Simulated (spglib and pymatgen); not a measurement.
An unreduced description of a crystal follows.

```cif
data_Fe2K2Mo4O16
_chemical_formula_sum 'Fe2 K2 Mo4 O16'
_space_group_name_H-M_alt 'P 1'
_space_group_IT_number 1
_cell_length_a 15.89541
_cell_length_b 15.89541
_cell_length_c 14.81568
_cell_angle_alpha 158.760
_cell_angle_beta 21.240
_cell_angle_gamma 143.431
loop_
_space_group_symop_operation_xyz
  'x, y, z'
loop_
_atom_site_label
_atom_site_type_symbol
_atom_site_fract_x
_atom_site_fract_y
_atom_site_fract_z
_atom_site_occupancy
Fe1 Fe 0.13910 0.23767 0.05270 1
Fe2 Fe 0.13910 0.23767 0.55270 1
K1 K 0.13910 0.23767 0.80270 1
K2 K 0.13910 0.23767 0.30270 1
Mo1 Mo 0.47243 0.57100 0.17100 1
Mo2 Mo 0.80576 0.90434 0.43440 1
Mo3 Mo 0.80576 0.90434 0.93440 1
Mo4 Mo 0.47243 0.57100 0.67100 1
O1 O 0.95100 0.55987 0.98180 1
O2 O 0.81690 0.42577 0.64420 1
O3 O 0.47243 0.57100 0.28910 1
O4 O 0.95100 0.10357 0.02550 1
O5 O 0.46130 0.04957 0.46120 1
O6 O 0.46130 0.10357 0.01520 1
O7 O 0.27320 0.42577 0.68790 1
O8 O 0.32720 0.37177 0.07990 1
O9 O 0.80576 0.90434 0.81630 1
O10 O 0.00500 0.55987 0.42780 1
O11 O 0.81690 0.37177 0.09020 1
O12 O 0.47243 0.57100 0.78910 1
O13 O 0.32720 0.91547 0.12360 1
O14 O 0.00500 0.04957 0.41750 1
O15 O 0.27320 0.91547 0.67760 1
O16 O 0.80576 0.90434 0.31630 1
```

Reduce this cell to its standard setting and name the space group.

Trigonal, point group -3m, Pearson symbol hP24; the primitive cell holds 24 atoms. Sites, in one of the equivalent choices of origin:

Space group P-3c1 (No. 165); a = 5.758 Å, b = 5.758 Å, c = 14.816 Å, α = 90.00°, β = 90.00°, γ = 120.00°

```
atom  site  symmetry       x       y       z
----  ----  --------  ------  ------  ------
K       2a       32.  0.0000  0.0000  0.2500
Fe      2b      -3..  0.0000  0.0000  0.0000
Mo      4d       3..  0.3333  0.6667  0.1183
O       4d       3..  0.3333  0.6667  0.2364
O      12g         1  0.1341  0.3222  0.0812
```

The structure is the DFT-relaxed one (GGA, GGA+U or r2SCAN) of Materials Project entry mp-554148. Analysis: spglib and pymatgen, 0.01 Å.
